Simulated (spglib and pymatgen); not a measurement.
An unreduced description of a crystal follows.

```cif
data_Se8Ta4
_chemical_formula_sum 'Se8 Ta4'
_space_group_name_H-M_alt 'P 1'
_space_group_IT_number 1
_cell_length_a 3.49297
_cell_length_b 26.53335
_cell_length_c 3.49297
_cell_angle_alpha 86.226
_cell_angle_beta 120.000
_cell_angle_gamma 90.000
loop_
_space_group_symop_operation_xyz
  'x, y, z'
loop_
_atom_site_label
_atom_site_type_symbol
_atom_site_fract_x
_atom_site_fract_y
_atom_site_fract_z
_atom_site_occupancy
Se1 Se 0.41548 0.21216 0.54801 1
Se2 Se 0.54023 0.83791 0.79751 1
Se3 Se 0.33237 0.46149 0.38179 1
Se4 Se 0.83237 0.96149 0.38179 1
Se5 Se 0.91548 0.71216 0.54801 1
Se6 Se 0.95726 0.58684 0.63156 1
Se7 Se 0.04023 0.33791 0.79751 1
Se8 Se 0.45726 0.08684 0.63156 1
Ta1 Ta 0.18631 0.89969 0.08965 1
Ta2 Ta 0.68631 0.39969 0.08965 1
Ta3 Ta 0.60307 0.64940 0.92318 1
Ta4 Ta 0.10307 0.14940 0.92318 1
```

Question: Determine the space group and list the independent atoms.

Answer: Trigonal, point group 3m, Pearson symbol hR6; the primitive cell holds 6 atoms. Sites, in one of the equivalent choices of origin:

Space group R3m, hexagonal axes (No. 160); a = 3.493 Å, b = 3.493 Å, c = 39.685 Å, α = 90.00°, β = 90.00°, γ = 120.00°

```json
[
 {"atom": "Ta", "site": "3a", "symmetry": "3m", "x": "0.0000", "y": "0.0000", "z": "0.0833"},
 {"atom": "Ta", "site": "3a", "symmetry": "3m", "x": "0.0000", "y": "0.0000", "z": "0.9168"},
 {"atom": "Se", "site": "3a", "symmetry": "3m", "x": "0.0000", "y": "0.0000", "z": "0.3754"},
 {"atom": "Se", "site": "3a", "symmetry": "3m", "x": "0.0000", "y": "0.0000", "z": "0.5416"},
 {"atom": "Se", "site": "3a", "symmetry": "3m", "x": "0.0000", "y": "0.0000", "z": "0.7911"},
 {"atom": "Se", "site": "3a", "symmetry": "3m", "x": "0.0000", "y": "0.0000", "z": "0.6252"}
]
```

The structure is the DFT-relaxed one (GGA, GGA+U or r2SCAN) of Materials Project entry mp-13870. Worked out with spglib and pymatgen to 0.01 Å.
